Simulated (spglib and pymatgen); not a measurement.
**K₂LiYBr₆: one structure**

A powder of K2LiYBr6 is cubic.

Simulated powder pattern, Cu Kα, λ = 1.54184 Å (kinematic, ideal powder, no thermal factors, no anomalous dispersion; the 18 strongest lines at most, above 1 %, up to 2θ = 90°):

```csv
2θ (°),I/Imax (%)
13.91,13
16.08,38
26.81,11
28.03,100
32.48,98
35.48,6.8
36.44,20
46.59,69
49.60,11
55.26,41
57.94,24
60.55,4.9
68.01,11
70.41,6.3
75.10,16
77.41,30
79.69,4.5
86.47,23
```

What lattice and cell parameters give these lines?

With 1/d² = (h² + k² + l²)/a², the values of sin²θ stand in the ratios 3 : 4 : 11 : 12 : 16 : 19 : 20 : 32 : 36 : 44 : 48 : 52 : 64 : 68 : 76 : 80 : 84 : 96. Centring F, a = 11.027 Å, b = 11.027 Å, c = 11.027 Å, α = 90.00°, β = 90.00°, γ = 90.00°. Lines: 13.91° (111), 16.08° (200), 26.81° (311), 28.03° (222), 32.48° (400), 35.48° (331), 36.44° (420), 46.59° (440), 49.60° (442)+(600), 55.26° (622), 57.94° (444), 60.55° (640), 68.01° (800), 70.41° (644)+(820), 75.10° (662), 77.41° (840), 79.69° (842), 86.47° (844). The structure behind the pattern has space group Fm-3m (No. 225); the lines alone need not fix it.

The structure is the DFT-relaxed one (GGA, GGA+U or r2SCAN) of Materials Project entry mp-1110898. Worked out with spglib and pymatgen to 0.01 Å.
